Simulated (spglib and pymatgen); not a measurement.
# Dy5(In2Ni)2 structure problem

An unreduced description of a crystal follows.

```
Dy5(In2Ni)2
1.0
   -6.18755    13.18042    10.88031
    6.61559     4.69698    -3.11711
   -6.77490    14.60590     7.63003
Dy In Ni
10 8 4
Direct
  0.87115   0.76428   0.59144
  0.01021   0.90334   0.14357
  0.50135   0.39448   0.09545
  0.00135   0.89448   0.65243
  0.25578   0.14891   0.11951
  0.51021   0.40334   0.58659
  0.14041   0.03354   0.82218
  0.37115   0.26428   0.41684
  0.75578   0.64891   0.11951
  0.64041   0.53354   0.64758
  0.04861   0.44174   0.39661
  0.82853   0.22166   0.39437
  0.96295   0.35608   0.98227
  0.18303   0.57616   0.53987
  0.54861   0.94174   0.25675
  0.68303   0.07616   0.84465
  0.46295   0.85608   0.84241
  0.32853   0.72166   0.69915
  0.73038   0.12351   0.34037
  0.28118   0.67431   0.28957
  0.23038   0.62351   0.94945
  0.78118   0.17431   0.89865
```

**Question.** Determine the space group and list the independent atoms.

**Answer.** Orthorhombic, point group mmm, Pearson symbol oP22; the primitive cell holds 22 atoms. Sites, in one of the equivalent choices of origin:

Space group Pbam (No. 55); a = 7.9122 Å, b = 17.8171 Å, c = 3.5974 Å, α = 90.00°, β = 90.00°, γ = 90.00°

```
atom  site  symmetry       x       y       z
----  ----  --------  ------  ------  ------
Dy      4h       ..m  0.1154  0.0873  0.5000
Dy      4h       ..m  0.2456  0.2785  0.5000
Dy      2d     ..2/m  0.0000  0.5000  0.5000
In      4g       ..m  0.2928  0.4301  0.0000
In      4g       ..m  0.4272  0.1524  0.0000
Ni      4g       ..m  0.0254  0.1955  0.0000
```

Coordinates from mp-607124 of the Materials Project (computed, not measured). Analysis: spglib and pymatgen, 0.01 Å.
